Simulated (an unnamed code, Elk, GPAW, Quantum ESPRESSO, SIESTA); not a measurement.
# In3Pd2 (P1, 5 atoms in the cell) computed with different codes at matched settings

Self-consistent single point, at a second geometry (lattice scaled by 0.98). First geometry:

```xyz
5
Lattice="4.5612 0.0000 0.0000 -2.2806 3.9501 0.0000 0.0000 0.0000 5.5637" Properties=species:S:1:pos:R:3 pbc="T T T"
In    -0.0085    -0.0387     0.0156
In    -0.0332     2.6576     3.5621
In     2.3146     1.3533     1.8969
Pd    -0.0236     2.6644     0.8037
Pd     2.3119     1.2637     4.8492
```

Shared settings, as the unnamed code writes them: kpoints.mp_grid.grid = 5 5 3; scf.occupations.method = fermi_dirac; scf.occupations.width = 0.05 eV. Potentials and cutoffs stand in the table.

| code | model | ΔF from the first geometry (meV/atom) | pressure (GPa) | largest force (eV/Å) | cutoff |
|---|---|---|---|---|---|
| unnamed code | PBEsol, PAW files made with PBE | 18.3 | 6.39 | 1.646 | 420 eV |
| Quantum ESPRESSO | PBEsol, GBRV 1.5 ultrasoft (PBESOL) pseudopotentials | 17.3 | 5.30 | 1.634 | 40 Ry |
| SIESTA | GGA PBEsol, numerical atomic orbitals TZP, PseudoDojo PBEsol standard norm-conserving potentials (rewritten from UPF to PSML) | 20.5 | 6.76 | 1.876 | grid 300 Ry |
| Elk | PBEsol, all-electron FP-LAPW, Elk's shipped species files, default APW+lo basis | 8.2 | – | – | default |
| GPAW | PBEsol, GPAW PAW datasets PBEsol (made by gpaw-setup) | 17.0 | 6.17 | 1.658 | 600 eV |

For Quantum ESPRESSO (by 0.9 GPa) the energy change implies a higher mean pressure, against the two pressures, than for the other programs: a sign of finite-basis (Pulay) stress.

Size of the force on each atom (eV/Å): Sizes of forces hide their directions.

```json
[
 {"code": "unnamed code", "In1": "0.429", "In2": "0.264", "In3": "1.646", "Pd4": "0.474", "Pd5": "1.609"},
 {"code": "Quantum ESPRESSO", "In1": "0.427", "In2": "0.262", "In3": "1.634", "Pd4": "0.476", "Pd5": "1.612"},
 {"code": "SIESTA", "In1": "0.460", "In2": "0.297", "In3": "1.876", "Pd4": "0.510", "Pd5": "1.759"},
 {"code": "GPAW", "In1": "0.427", "In2": "0.261", "In3": "1.658", "Pd4": "0.476", "Pd5": "1.624"}
]
```

A dash marks a value that a program does not give, or that is left out as unsure.

On the unnamed code's run: spin polarisation is off.

The spread over the programs that give each value: ΔF from the first geometry within 12.3 meV/atom; pressure within 1.46 GPa; largest force within 0.242 eV/Å.

SIESTA uses small atom-centred bases, whose incompleteness enters pressures, forces and empty levels differently from a plane-wave cutoff. Elk treats all electrons, but the usual bases taken here (sphere radii, linearisation, local orbitals, empty states) were not tested for convergence, so the values are no reference for the others. The unnamed code's pressure is given at a fixed set of plane waves, as the other plane-wave codes print theirs; with its correction for the finite basis it is 6.43 GPa. In the force vectors, SIESTA (by 0.232) lies more than 0.08 eV/Å from the median of the plane-wave programs.

The shared mesh is coarse (it stands for a supercell whose shortest vector is 16 Å), so the values are not converged in it.

The starting cell comes from a database of computed structures (which also holds hypothetical and non-ambient phases and stackings), without a prior relaxation at this level. Its atoms were displaced at random from the sites of space group no. 164. For this run, on top of that: lattice scaled by 0.98.

Keys are those of the unnamed code.
